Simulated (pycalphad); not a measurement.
**Phase fractions of W-9.236Ti (wt.%)**

Source of the numbers: pycalphad with the COST 507 light-alloy database (1999); pressure 1 atm. These are 1990s assessments: newer ones move some temperatures and phases. Phase fractions are per mole of atoms. Kinetics are ignored, which matters at the lower temperatures.

```
T (K)  liquid    bcc    hcp
-----  ------  -----  -----
3400    1.000      -      -
3250    0.637  0.363      -
3100    0.398  0.602      -
2950    0.276  0.724      -
2800    0.189  0.811      -
2650      [?]    [?]      -
2500        -  1.000      -
850         -  0.961  0.039
700         -    [?]    [?]
550         -  0.847  0.153
```

Problem. Fill in the missing entries.

Solution. 
- 2650, liquid: 0.104
- 2650, bcc: 0.896
- 700, bcc: 0.894
- 700, hcp: 0.106
